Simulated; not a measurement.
# Offsets and T(E) for GaAs/InP, part 3 of 5

Wanted: offsets, T(E) and decay with thickness for GaAs/InP. The lead is GaAs zinc blende(001) and the layer set into it InP zinc blende(001), on a common net of side 4.066 Å (+0.0 % and -3.5 % against typed lattice constants near PBE's). Layer spacings come from each crystal relaxed along the normal on that net, and the joins take bond lengths estimated from both crystals. The first steps treat the bulk crystals alone. r2SCAN has lattice constants of its own, so the true strain differs.

r2SCAN DFT, plane waves, PAW files (the session's first sound run).

So far, slowest decay in the lead, at its filling level (Å⁻¹): step 6 (transmission through the layer, stack GaAs 12 / InP 2 …) 0.043.

### 7. Transmission through the layer, stack GaAs 12 / InP 4, barrier thickness 5.72 Å

Level of this step: r2SCAN DFT, plane waves, PAW files; ballistic transmission by layer matching, the first crystal as both leads.

System of this step: GaAs (12) / InP (4). The cell holds 16 atoms: 6 Ga, 6 As, 2 In and 2 P. Its edges and angles: a = 4.066 Å, b = 4.066 Å, c = 22.806 Å, α = 90.0°, β = 90.0°, γ = 90.0°. Regions: 0: GaAs, 12 atoms (6 Ga and 6 As); 1: InP, 4 atoms (2 In and 2 P). The structure's axis is c.

A thicker layer on the same net, with the same lead.

Input file input.yaml:

```yaml
crystal:
  lattice:
    - [4.0658639918, 0.0, 0.0]
    - [0.0, 4.0658639918, 0.0]
    - [0.0, 0.0, 22.8061301914]
  atoms:
    - { symbol: Ga, position: [0.0, 0.0, 0.0] }
    - { symbol: As, position: [0.5, 0.0, 0.0612718132] }
    - { symbol: Ga, position: [0.5, 0.5, 0.1225436264] }
    - { symbol: As, position: [0.0, 0.5, 0.1838154396] }
    - { symbol: Ga, position: [0.0, 0.0, 0.2450872528] }
    - { symbol: As, position: [0.5, 0.0, 0.306359066] }
    - { symbol: Ga, position: [0.5, 0.5, 0.3676308793] }
    - { symbol: As, position: [0.0, 0.5, 0.4289026925] }
    - { symbol: Ga, position: [0.0, 0.0, 0.4901745057] }
    - { symbol: As, position: [0.5, 0.0, 0.5514463189] }
    - { symbol: Ga, position: [0.5, 0.5, 0.6127181321] }
    - { symbol: As, position: [0.0, 0.5, 0.6739899453] }
    - { symbol: In, position: [0.0, 0.0, 0.7493437829] }
    - { symbol: P, position: [0.5, 0.0, 0.8159006124] }
    - { symbol: In, position: [0.5, 0.5, 0.8824574418] }
    - { symbol: P, position: [0.0, 0.5, 0.9490142713] }
kpoints:
  mp_grid: { grid: [6, 6, 1] }
scf:
  occupations: { method: fermi_dirac, width: 0.02585 }
  max_iter: 120
hamiltonian:
  xc: r2scan
output:
  eigenvalues: true
  transmission:
    leads: [[5, 7]]
    kpoints: [[0.0, 0.0]]
    e_range: [-1.86, 2.34]
    de: 0.05
  write_potential: true
  write_density: true
  volumetric_format: npy
  elf: true
```

Launch:

```sh
$ dft run input.yaml --threads 8 --pin off --max-ram 20480MiB --backend cpu --events-out ev --progress --plain --runs-dir out
```

Numbers of over 12 decimals in the logs are rounded to 6 here.

Output:

```text
[...]
Crystal: 16 atoms, lattice volume = 377.014 Å³
Basis set: ecut = 500 eV, 9643 PW (Γ), exchange–correlation on 120×120×720 points (64 copies of the dense FFT grid, shifted against one another)
Bands: 123, of which v1, the nominal top of the filled ones, is band 102 counted from 1 (101 counted from 0)
Symmetry: 4 space group operations
[...]
k-points: 16 of 36
[...]
SCF iter   1: F=—  HF=-64677.731105 eV  |F-HF|=—  |Δ(HF+E_count)|=         —  Δρ=7.79e-3  dr2=1.33e-1  dr2_τ=4.70e-2  ethr=1.77e-3  ⟨swp⟩=6.2  Hψ=7532  notcnv=0  defer=28
[...]
SCF iter  10: F=-64677.789901 eV  HF=-64677.789901 eV  |F-HF|=1.02e-10  |Δ(HF+E_count)|=   9.36e-9  Δρ=1.61e-6  dr2=1.19e-8  dr2_τ=1.82e-10  ethr=4.90e-11  ⟨swp⟩=2.1  Hψ=3680  notcnv=0
SCF 1 converged in 10 iterations: F = -64677.789901 eV  dr2 = 1.19e-8
[...]
transmission: 4 of 31 steps passed
transmission: 20 of 31 steps passed
transmission: 31 of 31 steps passed
SCF converged after 10 iterations
Free energy (F): -64677.789901 eV
[...]
Internal energy: -64677.789901 eV  (E = F + TS)
E sigma→0 (E₀):  -64677.789901 eV
Entropy (-TS):   -0.000000 eV (-0.000 meV/atom)
Fermi energy:    7.963351 eV
[...]
--- Band table (eV; the first three rows and the last of 16) ---
  k-point 0: bands = [... 98 lower, 7.0407, 7.4500, 7.4694, 7.5983, 8.3257, 8.9172, 9.1757, 9.2960, ... 17 higher]
  k-point 1: bands = [... 98 lower, 6.9042, 6.9922, 7.1645, 7.3420, 9.4075, 9.4938, 9.6465, 9.6905, ... 17 higher]
  k-point 2: bands = [... 98 lower, 6.5115, 6.6497, 6.7139, 6.9090, 9.2061, 9.3513, 9.5165, 9.5661, ... 17 higher]
  k-point 15: bands = [... 98 lower, 4.8513, 4.8844, 4.9091, 4.9101, 9.2615, 9.2873, 9.5701, 9.5793, ... 17 higher]
--- Transmission ---
  basis      : 177 plane waves across, 31 finite elements along
  points     : 1, as listed
[...]
channels       : 0.000000e0 a spin
[...]
slowest decay  : 0.0433 /Å at (0.0000, 0.0000)
  junction   : crystal 0 to crystal 0, 9.08 to 29.09 Å
    transmission   : 0.000000e0 a spin
[...]
```

Run time: 45 s. Hardware: 8 threads of Intel Xeon at 2.70GHz, shared host; peak memory 3.1 GiB; 5 min of CPU time.

This step gave:

| Property | Result |
| --- | --- |
| free energy | -64677.7899 eV |
| Fermi energy | 7.963 eV |
| potential step in the lower lead | 3.1 meV |

One spin. The transmission, mean over the listed wavevectors by energy, zero at the Fermi level:

energy (eV), transmission, mean over the listed wavevectors and a bar:
```
   -1.810       2.41 ##############################
   -1.610       2.08 ##########################
   -1.410       1.89 ########################
   -1.210       1.78 ######################
   -1.010       1.70 #####################
   -0.810       1.64 ####################
   -0.610       1.55 ###################
   -0.410       0.54 #######
   -0.210       0.00 
   -0.010       0.00 
    0.190       0.00 
    0.390       0.00 
    0.540       1.00 ############
    0.590       1.00 ############
    0.790       0.86 ###########
    0.990       0.32 ####
    1.190       0.92 ###########
    1.290       0.97 ############
    1.390       1.09 ##############
    1.590       1.19 ###############
    1.790       1.24 ###############
    1.890       1.24 ###############
    1.990       1.24 ###############
    2.190       1.13 ##############
```

ELF in the ca plane at fractional y = 0.000, with atoms of Ga and As and In and P within 0.2 Å of it. It is the smooth field of the valence electrons, not physical close to the nuclei.

Values, 6 rows by 16 columns, each cell a mean:
```
0.38 0.07 0.05 0.22 0.12 0.38 0.22 0.03 0.09 0.21 0.10 0.31 0.23 0.03 0.11 0.18
0.63 0.34 0.03 0.14 0.40 0.70 0.55 0.15 0.04 0.18 0.30 0.75 0.64 0.18 0.04 0.21
0.31 0.55 0.07 0.04 0.49 0.42 0.47 0.33 0.02 0.06 0.51 0.46 0.50 0.38 0.02 0.16
0.41 0.52 0.06 0.06 0.50 0.51 0.52 0.29 0.02 0.08 0.48 0.61 0.57 0.34 0.03 0.18
0.62 0.25 0.03 0.18 0.31 0.66 0.48 0.09 0.06 0.20 0.24 0.63 0.56 0.12 0.06 0.22
0.27 0.04 0.06 0.23 0.10 0.29 0.14 0.02 0.10 0.20 0.05 0.24 0.13 0.02 0.12 0.15
```
Columns run along c (16.0 Å, from fractional 0.30 to 1.00 of the cell), rows up along a (4.1 Å). Atoms in or near the plane, at fractional coordinates: As at (0.31, 0.50), Ga at (0.49, 0.00), As at (0.55, 0.50), In at (0.75, 0.00), P at (0.82, 0.50).

Valence density in the ca plane at fractional y = 0.000, with atoms of Ga and As and In and P within 0.2 Å of it. It is the smooth field of the valence electrons, not physical close to the nuclei.

Ten steps, logarithmic in the rise over the least value, from '0' (0 e/Å³) to '9' (39 e/Å³), each cell a mean:
```
00000000002686200000000001356631000000000137
10000000001232110000000000134321000000000013
11100000000111111100000000011111110000000001
44210000000001244310000000000112211100000000
87410000000001478621000000000112111100000000
88520000000001488621000000000111011100000000
66310000000001356410000000000112111100000000
22100000000011222110000000001112211000000000
11000000000121111000000000123211100000000011
00000000002464110000000000245531000000000025
00000000013797200000000001367641000000000138
```
Columns run along c (16.0 Å, from fractional 0.30 to 1.00 of the cell), rows up along a (4.1 Å). Atoms in or near the plane, at fractional coordinates: As at (0.31, 0.50), Ga at (0.49, 0.00), As at (0.55, 0.50), In at (0.75, 0.00), P at (0.82, 0.50).

Electrostatic potential energy in the ca plane at fractional y = 0.000, with atoms of Ga and As and In and P within 0.2 Å of it. With pseudopotentials it is smooth inside the atoms' cores, unlike the true potential.

Values in eV, 6 rows by 16 columns, each cell a mean:
```
-11   8  11  12   6 -13  -5  10  12  11  -2 -14   3  11  12  11
  2  -3   7  11  10   3   0  -1  10  11   8   2  -2   4  11  11
  0   8   0  11  11  10   0   3   7  11  11   5   4   0  10  11
  1   2   1  11  11   9  -2  -1   8  11  11   6   0  -1  11  11
 -2   2   9  11   9  -2   1   4  11  11   6  -3   2   7  12  11
-13   7  11  11   5 -14  -6  10  12  11  -4 -14   2  11  12  11
```
Columns run along c (16.0 Å, from fractional 0.00 to 0.70 of the cell; values clipped at the 3rd and 97th percentile), rows up along a (4.1 Å). Atoms in or near the plane, at fractional coordinates: Ga at (0.00, 0.00), As at (0.06, 0.50), Ga at (0.25, 0.00), As at (0.31, 0.50), Ga at (0.49, 0.00), As at (0.55, 0.50).

At the listed wavevectors the lead's channels close after -0.36 eV and open again at +0.44 eV (grid energies). At +0.64 eV, 0.2 eV over the upper of these grid energies, the mean transmission is 0.99, and at -0.56 eV it is 1.5. In the worse lead the potential repeats within 3.1 meV, which the program lets pass.

### 8. T(E) of the stack, stack GaAs 12 / InP 6, barrier thickness 8.75 Å

System of this step: GaAs (12) / InP (6). The cell holds 18 atoms: 6 Ga, 6 As, 3 In and 3 P. Cell: a = 4.066 Å, b = 4.066 Å, c = 26.001 Å, α = 85.5°, β = 85.5°, γ = 90.0°. Regions: 0: GaAs, 12 atoms (6 Ga and 6 As); 1: InP, 6 atoms (3 In and 3 P). The structure's axis is c.

A thicker layer on the same net, with the same lead.

Input file input.yaml:

```yaml
crystal:
  lattice:
    - [4.0658639918, 0.0, 0.0]
    - [0.0, 4.0658639918, 0.0]
    - [2.0329319959, 2.0329319959, 25.8419376264]
  atoms:
    - { symbol: Ga, position: [0.0, 0.0, 0.0] }
    - { symbol: As, position: [0.4729630771, -0.0270369229, 0.0540738458] }
    - { symbol: Ga, position: [0.4459261542, 0.4459261542, 0.1081476915] }
    - { symbol: As, position: [-0.0811107686, 0.4188892314, 0.1622215373] }
    - { symbol: Ga, position: [-0.1081476915, -0.1081476915, 0.216295383] }
    - { symbol: As, position: [0.3648153856, -0.1351846144, 0.2703692288] }
    - { symbol: Ga, position: [0.3377784627, 0.3377784627, 0.3244430745] }
    - { symbol: As, position: [-0.1892584601, 0.3107415399, 0.3785169203] }
    - { symbol: Ga, position: [-0.216295383, -0.216295383, 0.432590766] }
    - { symbol: As, position: [0.2566676941, -0.2433323059, 0.4866646118] }
    - { symbol: Ga, position: [0.2296307712, 0.2296307712, 0.5407384575] }
    - { symbol: As, position: [-0.2974061516, 0.2025938484, 0.5948123033] }
    - { symbol: In, position: [-0.3306569368, -0.3306569368, 0.6613138735] }
    - { symbol: P, position: [0.1399740635, -0.3600259365, 0.720051873] }
    - { symbol: In, position: [0.1106050638, 0.1106050638, 0.7787898724] }
    - { symbol: P, position: [-0.4187639359, 0.0812360641, 0.8375278718] }
    - { symbol: In, position: [-0.4481329356, -0.4481329356, 0.8962658713] }
    - { symbol: P, position: [0.0224980647, -0.4775019353, 0.9550038707] }
kpoints:
  mp_grid: { grid: [6, 6, 1] }
scf:
  occupations: { method: fermi_dirac, width: 0.02585 }
  max_iter: 120
hamiltonian:
  xc: r2scan
output:
  eigenvalues: true
  transmission:
    leads: [[5, 7]]
    kpoints: [[0.0, 0.0]]
    e_range: [-1.86, 2.34]
    de: 0.05
  write_potential: true
  write_density: true
  volumetric_format: npy
```

Output:

```text
[...]
Crystal: 18 atoms, lattice volume = 427.200 Å³
Basis set: ecut = 500 eV, 10959 PW (Γ), exchange–correlation on 120×120×768 points (64 copies of the dense FFT grid, shifted against one another)
Bands: 134, of which v1, the nominal top of the filled ones, is band 111 counted from 1 (110 counted from 0)
Symmetry: 1 space group operations
k-points: 20 of 36 (time reversal used)
[...]
k-point 19: bands = [... 107 lower, 4.7616, 4.7878, 4.8558, 4.8580, 9.1301, 9.4531, 9.5009, 9.5408, ... 19 higher]
--- Transmission ---
  basis      : 177 plane waves across, 35 finite elements along
  points     : 1, as listed
[...]
channels       : 0.000000e0 a spin
[...]
slowest decay  : 0.0433 /Å at (0.0000, 0.0000)
  junction   : crystal 0 to crystal 0, 9.08 to 32.13 Å
    transmission   : 0.000000e0 a spin
[...]
[key lines of the parts left out:]
SCF converged after 10 iterations
Free energy (F): -71049.504672 eV
Fermi energy:    7.926599 eV
```

Run time: 61 s. Hardware: 8 threads; peak memory 3.8 GiB; 7.3 min of CPU time.

One spin. The transmission, mean over the listed wavevectors by energy, zero at the Fermi level:

| energy (eV) | transmission, mean over the listed wavevectors |
| --- | --- |
| -1.810 | 2.07 |
| -1.610 | 2.62 |
| -1.510 | 2.87 |
| -1.410 | 2.73 |
| -1.210 | 2.00 |
| -1.010 | 1.57 |
| -0.810 | 1.30 |
| -0.610 | 1.07 |
| -0.410 | 0.327 |
| -0.210 | 0 |
| -0.010 | 0 |
| 0.190 | 0 |
| 0.390 | 0 |
| 0.490 | 0.994 |
| 0.590 | 0.973 |
| 0.790 | 0.765 |
| 0.990 | 0.314 |
| 1.190 | 0.872 |
| 1.390 | 0.965 |
| 1.590 | 1.12 |
| 1.790 | 1.23 |
| 1.990 | 1.06 |
| 2.190 | 0.756 |

At the listed wavevectors the lead's channels close after -0.36 eV and open again at +0.44 eV (grid energies). At +0.64 eV, 0.2 eV over the upper of these grid energies, the mean transmission is 0.95, and at -0.56 eV it is 1.0. In the worse lead the potential repeats within 3.1 meV, which the program lets pass.

### 9. Transmission through the layer, stack GaAs 12 / InP 8, barrier thickness 11.79 Å

System of this step: GaAs (12) / InP (8). The cell holds 20 atoms: 6 Ga, 6 As, 4 In and 4 P. Its edges and angles: a = 4.066 Å, b = 4.066 Å, c = 28.878 Å, α = 90.0°, β = 90.0°, γ = 90.0°. Regions: 0: GaAs, 12 atoms (6 Ga and 6 As); 1: InP, 8 atoms (4 In and 4 P). The structure's axis is c.

A thicker layer on the same net, with the same lead.

input.yaml, the sections that differ from step 8:

```yaml
crystal:
  lattice:
    - [4.0658639918, 0.0, 0.0]
    - [0.0, 4.0658639918, 0.0]
    - [0.0, 0.0, 28.8777450614]
  atoms:
    - { symbol: Ga, position: [0.0, 0.0, 0.0] }
    - { symbol: As, position: [0.5, 0.0, 0.0483892681] }
    - { symbol: Ga, position: [0.5, 0.5, 0.0967785363] }
    - { symbol: As, position: [0.0, 0.5, 0.1451678044] }
    - { symbol: Ga, position: [0.0, 0.0, 0.1935570726] }
    - { symbol: As, position: [0.5, 0.0, 0.2419463407] }
    - { symbol: Ga, position: [0.5, 0.5, 0.2903356089] }
    - { symbol: As, position: [0.0, 0.5, 0.338724877] }
    - { symbol: Ga, position: [0.0, 0.0, 0.3871141451] }
    - { symbol: As, position: [0.5, 0.0, 0.4355034133] }
    - { symbol: Ga, position: [0.5, 0.5, 0.4838926814] }
    - { symbol: As, position: [0.0, 0.5, 0.5322819496] }
    - { symbol: In, position: [0.0, 0.0, 0.5917924629] }
    - { symbol: P, position: [0.5, 0.0, 0.64435556] }
    - { symbol: In, position: [0.5, 0.5, 0.696918657] }
    - { symbol: P, position: [0.0, 0.5, 0.7494817541] }
    - { symbol: In, position: [0.0, 0.0, 0.8020448512] }
    - { symbol: P, position: [0.5, 0.0, 0.8546079483] }
    - { symbol: In, position: [0.5, 0.5, 0.9071710454] }
    - { symbol: P, position: [0.0, 0.5, 0.9597341425] }
# kpoints, scf, hamiltonian, output: as in step 8
```

Output:

```text
[...]
Crystal: 20 atoms, lattice volume = 477.385 Å³
Basis set: ecut = 500 eV, 12233 PW (Γ), exchange–correlation on 120×120×864 points (64 copies of the dense FFT grid, shifted against one another)
Bands: 144, of which v1, the nominal top of the filled ones, is band 120 counted from 1 (119 counted from 0)
Symmetry: 4 space group operations
[...]
k-points: 16 of 36
[...]
k-point 15: bands = [... 116 lower, 4.7604, 4.7949, 4.8173, 4.8266, 9.1229, 9.1488, 9.4880, 9.5002, ... 20 higher]
--- Transmission ---
  basis      : 177 plane waves across, 40 finite elements along
  points     : 1, as listed
[...]
channels       : 0.000000e0 a spin
[...]
slowest decay  : 0.0433 /Å at (0.0000, 0.0000)
  junction   : crystal 0 to crystal 0, 9.08 to 35.17 Å
    transmission   : 0.000000e0 a spin
[...]
[key lines of the parts left out:]
SCF converged after 10 iterations
Free energy (F): -77421.218499 eV
Fermi energy:    7.896017 eV
```

Run time: 53 s. Hardware: 8 threads; peak memory 4.2 GiB; 6 min of CPU time.

At the listed wavevectors the lead's channels close after -0.36 eV and open again at +0.44 eV (grid energies). At +0.64 eV, 0.2 eV over the upper of these grid energies, the mean transmission is 0.89, and at -0.56 eV it is 0.64. In the worse lead the potential repeats within 3.2 meV, which the program lets pass.

### 10. T(E) of the stack, stack GaAs 12 / InP 10, barrier thickness 14.82 Å

System of this step: GaAs (12) / InP (10). The cell holds 22 atoms: 6 Ga, 6 As, 5 In and 5 P. Its edges and angles: a = 4.066 Å, b = 4.066 Å, c = 32.043 Å, α = 86.4°, β = 86.4°, γ = 90.0°. Regions: 0: GaAs, 12 atoms (6 Ga and 6 As); 1: InP, 10 atoms (5 In and 5 P). The structure's axis is c.

A thicker layer on the same net, with the same lead.

Input file input.yaml:

```yaml
crystal:
  lattice:
    - [4.0658639918, 0.0, 0.0]
    - [0.0, 4.0658639918, 0.0]
    - [2.0329319959, 2.0329319959, 31.9135524964]
  atoms:
    - { symbol: Ga, position: [0.0, 0.0, 0.0] }
    - { symbol: As, position: [0.4781069038, -0.0218930962, 0.0437861924] }
    - { symbol: Ga, position: [0.4562138076, 0.4562138076, 0.0875723848] }
    - { symbol: As, position: [-0.0656792886, 0.4343207114, 0.1313585771] }
    - { symbol: Ga, position: [-0.0875723848, -0.0875723848, 0.1751447695] }
    - { symbol: As, position: [0.3905345191, -0.1094654809, 0.2189309619] }
    - { symbol: Ga, position: [0.3686414229, 0.3686414229, 0.2627171543] }
    - { symbol: As, position: [-0.1532516733, 0.3467483267, 0.3065033467] }
    - { symbol: Ga, position: [-0.1751447695, -0.1751447695, 0.350289539] }
    - { symbol: As, position: [0.3029621343, -0.1970378657, 0.3940757314] }
    - { symbol: Ga, position: [0.2810690381, 0.2810690381, 0.4378619238] }
    - { symbol: As, position: [-0.2408240581, 0.2591759419, 0.4816481162] }
    - { symbol: In, position: [-0.2677488173, -0.2677488173, 0.5354976345] }
    - { symbol: P, position: [0.2084696918, -0.2915303082, 0.5830606164] }
    - { symbol: In, position: [0.1846882009, 0.1846882009, 0.6306235982] }
    - { symbol: P, position: [-0.33909329, 0.16090671, 0.67818658] }
    - { symbol: In, position: [-0.3628747809, -0.3628747809, 0.7257495619] }
    - { symbol: P, position: [0.1133437282, -0.3866562718, 0.7733125437] }
    - { symbol: In, position: [0.0895622372, 0.0895622372, 0.8208755255] }
    - { symbol: P, position: [-0.4342192537, 0.0657807463, 0.8684385074] }
    - { symbol: In, position: [-0.4580007446, -0.4580007446, 0.9160014892] }
    - { symbol: P, position: [0.0182177645, -0.4817822355, 0.963564471] }
kpoints:
  mp_grid: { grid: [6, 6, 1] }
scf:
  occupations: { method: fermi_dirac, width: 0.02585 }
  max_iter: 120
hamiltonian:
  xc: r2scan
output:
  eigenvalues: true
  transmission:
    leads: [[5, 7]]
    kpoints: [[0.0, 0.0]]
    e_range: [-1.86, 2.34]
    de: 0.05
  write_potential: true
  write_density: true
  volumetric_format: npy
```

Output:

```text
[...]
Crystal: 22 atoms, lattice volume = 527.571 Å³
Basis set: ecut = 500 eV, 13501 PW (Γ), exchange–correlation on 120×120×960 points (64 copies of the dense FFT grid, shifted against one another)
Bands: 155, of which v1, the nominal top of the filled ones, is band 129 counted from 1 (128 counted from 0)
Symmetry: 1 space group operations
k-points: 20 of 36 (time reversal used)
[...]
k-point 19: bands = [... 125 lower, 4.7174, 4.7529, 4.7839, 4.7943, 9.0517, 9.2437, 9.3322, 9.4494, ... 22 higher]
--- Transmission ---
  basis      : 177 plane waves across, 44 finite elements along
  points     : 1, as listed
[...]
channels       : 0.000000e0 a spin
[...]
slowest decay  : 0.0434 /Å at (0.0000, 0.0000)
  junction   : crystal 0 to crystal 0, 9.08 to 38.20 Å
    transmission   : 0.000000e0 a spin
[...]
[key lines of the parts left out:]
SCF converged after 10 iterations
Free energy (F): -83792.931291 eV
Fermi energy:    7.870880 eV
```

Wall time 79 s (8 threads); peak memory 5.1 GiB; 9.6 min of CPU time.

One spin. Table of transmission, mean over the listed wavevectors by energy, zero at the Fermi level:

| energy (eV) | transmission, mean over the listed wavevectors |
| --- | --- |
| -1.86 | 2.34 |
| -1.71 | 2.95 |
| -1.56 | 2.16 |
| -1.41 | 1.78 |
| -1.26 | 1.73 |
| -1.16 | 1.92 |
| -1.01 | 2.54 |
| -0.86 | 1.23 |
| -0.71 | 0.665 |
| -0.56 | 0.391 |
| -0.41 | 0.114 |
| -0.26 | 0 |
| -0.11 | 0 |
| -0.01 | 0 |
| 0.04 | 0 |
| 0.19 | 0 |
| 0.29 | 0 |
| 0.44 | 0.936 |
| 0.49 | 0.943 |
| 0.59 | 0.874 |
| 0.74 | 0.720 |
| 0.89 | 0.180 |
| 1.04 | 0.778 |
| 1.19 | 0.971 |
| 1.34 | 0.897 |
| 1.49 | 1.04 |
| 1.64 | 1.42 |
| 1.74 | 1.39 |
| 1.89 | 1.55 |
| 2.04 | 1.17 |
| 2.19 | 0.830 |
| 2.34 | 0.659 |

At the listed wavevectors the lead's channels close after -0.36 eV and open again at +0.44 eV (grid energies). At +0.64 eV, 0.2 eV over the upper of these grid energies, the mean transmission is 0.83, and at -0.56 eV it is 0.39. In the worse lead the potential repeats within 3.2 meV, which the program lets pass.

[end of part 3 of 5]

[Logs are printed without paths, hosts, clocks, repeated set-up lines and the standing remarks that a program may print on its own settings, such as how far it seeks lower states.]

[Hosts, paths, dates, database ids (printed as entryN), source tags and the programs' standing remarks are cut or masked in the printed files.]
